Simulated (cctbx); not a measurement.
## Which space group?

Cell: a = 11.3720 Å, b = 11.3720 Å, c = 7.8580 Å, α = 90.00°, β = 90.00°, γ = 90.00°. Expected content of the cell: Sm6 Ge8 Co58 B20.

The data are simulated with cctbx, not measured: Cu Kα, λ = 1.54184 Å, to d = 0.83 Å, 50 % of the full sphere, strongest reflection 5000 counts, noise from counting, a 6 % proportional error and a noise floor of 15 counts (s.d.); no absorption, some extinction.

A first pass over the reflections prints:

```text
3749 reflections to d = 0.830 A
centring   violations  <I/sigma> of those
    A        624 of  1862      3.5
    B        645 of  1904      3.5
    C        295 of  1882      1.9
    I        577 of  1847      3.3
    R        817 of  2492      3.3
    F        782 of  2824      3.0
Laue class    unique    Rint  (classes that these axes allow; Friedel mates merged)
P -1             2822   0.096
P 1 2/m 1        1800   0.108
P 1 1 2/m        1858   0.111
P 2/m 1 1        1812   0.112
P m m m          1085   0.122
P 4/m            1001   0.121
P 4/m m m         596   0.129
space group    extra absences  I>4sigma  <I/sigma>
P 4 2 2                 0          0         -  acentric
P 4 21 2               17          0      -0.1  acentric
P 4 m m                 0          0         -  acentric
P -4 2 m                0          0         -  acentric
P -4 21 m              17          0      -0.1  acentric
P -4 m 2                0          0         -  acentric
P 4/m m m               0          0         -  centric
P 4/n m m :1          163          0      -0.0  centric
P 4/n m m :2          163          0      -0.0  centric
Wilson B = 1.51 A^2   <|E^2-1|> = 0.870 (0.968 centric, 0.736 acentric)   E^2>4: 3.5 %
shell (A)         n   <I/sigma>
11.37 - 1.66     89     11.8
 1.66 - 1.32     79     10.2
 1.32 - 1.15     69     11.1
 1.15 - 1.05     75      8.1
 1.05 - 0.97     71      5.9
 0.97 - 0.91     73      7.5
 0.91 - 0.87     67      5.0
 0.87 - 0.83     73      4.6
```

**Question.** What are the lattice type, the Laue class and the likely space group?

Every centring test has many violations, so the lattice is primitive.

Rint stays low (0.096 to 0.129) up to P 4/m m m, the highest class in these axes.

9 settings pass the absence test. The most absences obeyed, 163, belong to P 4/n m m alone.

⟨|E²−1|⟩ = 0.870 lies between the two ideal values. The Wilson B of 1.51 Å² means U ≈ 0.0191 Å².

The true group is P4/nmm (no. 129, origin choice 1), Laue class 4/mmm, centrosymmetric. The tables fix it.

This is a model crystal, built by substitution and not relaxed, with assumed displacement parameters.

The run (cctbx, space-group search, Sm3Co29Ge4B10) took 0.51 s on 1 thread of Arm Neoverse N1, shared host.

[Logs are printed without paths, hosts, clocks, repeated set-up lines and the standing remarks that a program may print on its own settings, such as how far it seeks lower states.]
